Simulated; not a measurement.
The band gap in a series of structures.

Cell A: BAs (zinc blende, F-43m), 2 atoms in the cell, k-point mesh 12×12×12 on the run's own vectors.
```
CELL_PARAMETERS angstrom
      0.00000     2.40466     2.40466
      2.40466     0.00000     2.40466
      2.40466     2.40466     0.00000
ATOMIC_POSITIONS crystal
  B  0.25000 0.25000 0.25000
  As 0.00000 0.00000 0.00000
```

Cell B: BAs (wurtzite, P6₃mc), 4 atoms in the cell; this is a cell whose start was taken from, or built on, an entry of a structure database, and that this text hasn't matched to a measured one, k-point mesh 12×12×6 on the run's own vectors.
```
AsB
1.0
    3.38412     0.00000     0.00000
   -1.69206     2.93074     0.00000
    0.00000     0.00000     5.60042
B As
2 2
Direct
  0.33333   0.66667   0.37466
  0.66667   0.33333   0.87466
  0.33333   0.66667   0.00034
  0.66667   0.33333   0.50034
```

All numbers come from an electronic-structure code, plane waves with PAW, the program's default PAW set, cutoff 500 eV. The structures are at rest with PBE; other levels are single points on them. Neutral cells; Fermi-Dirac smearing of at most 0.05 eV in the solids, energies taken to zero width. The lattices are those relaxed with PBE, so at other levels the solids can be strained. Spin-orbit coupling is left out. A dispersion term ran beside these levels; it doesn't touch the electrons. Gaps are highest filled to lowest empty Kohn-Sham level on the run's k-point mesh, states of defects and surfaces included; edges off the mesh make the true gap smaller, and under 0.08 eV counts as none; a gap is called direct where the least direct separation is within 0.02 eV of it.

### Question
Predict the band gap (eV) of each cell with r2SCAN.

### Answer
```tsv
cell	r2SCAN
A	1.40 (indirect)
B	1.34 (indirect)
```

With r2SCAN the value of A exceeds that of B by 0.06 eV.
